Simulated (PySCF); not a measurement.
Gas-phase reaction: 4 SiF2(OH)2 + H2 → 2 Si(OH)4 + 2 SiHF + 3 F2

Energies from PySCF (xtb for GFN2), thermal terms from the rigid-rotor harmonic-oscillator model, ideal gas at 1 bar. † marks an energy on the PBE0/def2-TZVP geometry and frequencies; other levels use their own. MP2 freezes the core. All species are closed-shell singlets. SiF2(OH)2, SiHF: computed as isolated molecules; such fragments, hydroxides, amides, oligomers or adducts are transient or little studied in the gas. MP2 isn't extrapolated to the basis-set limit.

```json
[
 {"level": "GFN2-xTB", "ΔH°(298 K), kJ": "2362"},
 {"level": "MP2/def2-SVP†", "ΔH°(298 K), kJ": "2879"},
 {"level": "PBE0/def2-QZVP†", "ΔH°(298 K), kJ": "[?]"},
 {"level": "PBE0/def2-SVP†", "ΔH°(298 K), kJ": "[?]"},
 {"level": "PBE0/def2-TZVP", "ΔH°(298 K), kJ": "[?]"},
 {"level": "r2SCAN/def2-TZVP†", "ΔH°(298 K), kJ": "2928"}
]
```

Task: Fill in the missing entries.

Result: 
- PBE0/def2-QZVP†, ΔH°(298 K), kJ: 2885
- PBE0/def2-SVP†, ΔH°(298 K), kJ: 2742
- PBE0/def2-TZVP, ΔH°(298 K), kJ: 2866
